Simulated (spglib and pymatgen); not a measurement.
Space group I4/mmm (No. 139); a = 6.422 Å, b = 6.422 Å, c = 9.506 Å, α = 90.00°, β = 90.00°, γ = 90.00°

| atom | site | symmetry | x | y | z |
|---|---|---|---|---|---|
| K | 2b | 4/mmm | 0.0000 | 0.0000 | 0.5000 |
| Cs | 4d | -4m2 | 0.0000 | 0.5000 | 0.2500 |
| Mn | 2a | 4/mmm | 0.0000 | 0.0000 | 0.0000 |
| F | 4e | 4mm | 0.0000 | 0.0000 | 0.2255 |
| F | 8h | m.2m | 0.2104 | 0.2104 | 0.0000 |

### Question
List all atoms of the conventional cell.

### Answer
20 atoms, in fractional coordinates:

```
atom       x       y       z
----  ------  ------  ------
K     0.0000  0.0000  0.5000
K     0.5000  0.5000  0.0000
Cs    0.0000  0.5000  0.2500
Cs    0.0000  0.5000  0.7500
Cs    0.5000  0.0000  0.2500
Cs    0.5000  0.0000  0.7500
Mn    0.0000  0.0000  0.0000
Mn    0.5000  0.5000  0.5000
F     0.0000  0.0000  0.2255
F     0.0000  0.0000  0.7745
F     0.5000  0.5000  0.2745
F     0.5000  0.5000  0.7255
F     0.2104  0.2104  0.0000
F     0.2104  0.7896  0.0000
F     0.2896  0.2896  0.5000
F     0.2896  0.7104  0.5000
F     0.7104  0.2896  0.5000
F     0.7104  0.7104  0.5000
F     0.7896  0.2104  0.0000
F     0.7896  0.7896  0.0000
```

Structure: Materials Project mp-560861, relaxed with DFT. Worked out with spglib and pymatgen to 0.01 Å.
